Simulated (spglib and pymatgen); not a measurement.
Space group Cmcm (No. 63); a = 4.0571 Å, b = 10.3597 Å, c = 5.7318 Å, α = 90.00°, β = 90.00°, γ = 90.00°

```tsv
atom	site	symmetry	x	y	z
Er	4c	m2m	0.0000	0.6898	0.2500
Al	4a	2/m..	0.0000	0.0000	0.0000
Ge	4c	m2m	0.0000	0.3931	0.2500
```

Question: Compute the powder pattern for Cu Kα radiation (λ = 1.54184 Å).

Answer: Simulated powder pattern, Cu Kα, λ = 1.54184 Å (kinematic, ideal powder, no thermal factors, no anomalous dispersion; the 30 strongest lines at most, above 1 %, up to 2θ = 90°):

| 2θ (°) | d (Å) | I/Imax (%) | hkl |
|---|---|---|---|
| 17.12 | 5.180 | 33 | (020) |
| 23.14 | 3.843 | 9.5 | (021) |
| 23.55 | 3.778 | 49 | (110) |
| 28.29 | 3.154 | 85 | (111) |
| 31.21 | 2.866 | 65 | (002) |
| 34.10 | 2.630 | 100 | (130) |
| 35.81 | 2.508 | 34 | (022) |
| 37.63 | 2.390 | 66 | (131) |
| 38.13 | 2.360 | 67 | (041) |
| 39.47 | 2.283 | 65 | (112) |
| 44.67 | 2.029 | 39 | (200) |
| 46.89 | 1.938 | 46 | (132) |
| 53.77 | 1.705 | 15 | (113) |
| 55.50 | 1.656 | 26 | (202) |
| 55.59 | 1.653 | 19 | (061) |
| 58.52 | 1.577 | 17 | (222) |
| 59.59 | 1.551 | 12 | (152) |
| 59.84 | 1.546 | 17 | (133) |
| 60.15 | 1.538 | 35 | (241) |
| 60.19 | 1.538 | 18 | (043) |
| 65.09 | 1.433 | 12 | (004) |
| 69.58 | 1.351 | 28 | (171) |
| 73.96 | 1.282 | 16 | (261) |
| 75.50 | 1.259 | 10.0 | (330) |
| 75.57 | 1.258 | 20 | (134) |
| 77.98 | 1.225 | 17 | (243) |
| 78.80 | 1.215 | 8.5 | (312) |
| 82.40 | 1.170 | 13 | (204) |
| 83.93 | 1.153 | 8.7 | (332) |
| 86.59 | 1.124 | 16 | (173) |

The structure is the DFT-relaxed one (GGA, GGA+U or r2SCAN) of Materials Project entry mp-1024985. By spglib and pymatgen, symprec 0.01 Å.
